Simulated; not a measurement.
One base run on SrAlGeH (P1, 4 atoms in the cell) and variants with one or two settings moved

```
CELL_PARAMETERS angstrom
      4.26579     0.00000     0.00000
     -2.13289     3.69428     0.00000
      0.00000     0.00000     4.96727
ATOMIC_POSITIONS crystal
  Sr 0.33815 0.66924 0.00862
  Al 0.99087 0.99673 0.45531
  Ge 0.67368 0.33365 0.55866
  H  0.99730 0.00038 0.10660
```

Base run A: HSE06, default PAW files made with PBE, self-consistent single point.

Its settings: basis.ecutwfc = 420 eV; kpoints.mp_grid.grid = 5 5 4; hamiltonian.xc = hse06; hamiltonian.pseudopotentials = {kind: paw} (the program's default PAW files); scf.occupations.method = fixed.

The starting cell comes from a database of computed structures (which also holds hypothetical and non-ambient phases and stackings), without a prior relaxation at this level. Its atoms were displaced at random from the sites of space group no. 156. The program's pressure includes its estimate of the finite-basis (Pulay) stress.

ΔF is the free energy per atom less that of run A. A dash stands where there is no value to compare (another energy zero or no entropy term, no result, no spin, no clean gap, or a mesh too coarse for one). Absolute energies have different zeros for different potentials, functionals, Hubbard and dispersion terms and are not compared across them.

```csv
run,change,ΔF (meV/atom),pressure (GPa),largest force (eV/Å),gap on the mesh (eV)
A,base,0.00,-0.55,0.554,1.224
B,hamiltonian.xc: hse06 → pbesol [PBEsol],–,-1.75,0.557,0.668
C,hamiltonian.xc: hse06 → pbe0 [PBE0],–,-0.66,0.556,1.835
D,scf.convergence.dr2_threshold: default (1e-07 eV) → 0.0001 eV,0.00,-0.55,0.554,1.224
E,basis.precision: default → f64,0.00,-0.55,0.554,1.224
F,scf.mixing.algorithm: default (the program chose MSR1) → anderson,0.00,-0.55,0.554,1.224
G,scf.mixing.preconditioner: default (the program chose none) → kerker; scf.mixing.q_tf: default → 1.5,0.00,-0.55,0.554,1.224
H,scf.mixing.algorithm: default (the program chose MSR1) → broyden; scf.mixing.beta: default → 0.9,0.00,-0.55,0.554,1.224
```

Run F against A: The free energy is nearly the same (within 1 meV/atom), the pressure stays at -0.55 GPa, the largest force stays at 0.554 eV/Å and the gap on the mesh stays at 1.224 eV.

Run C against A: The pressure goes from -0.55 to -0.66 GPa, the largest force moves little (0.554 to 0.556 eV/Å) and the gap on the mesh goes from 1.224 to 1.835 eV.

Keys are those of the program.
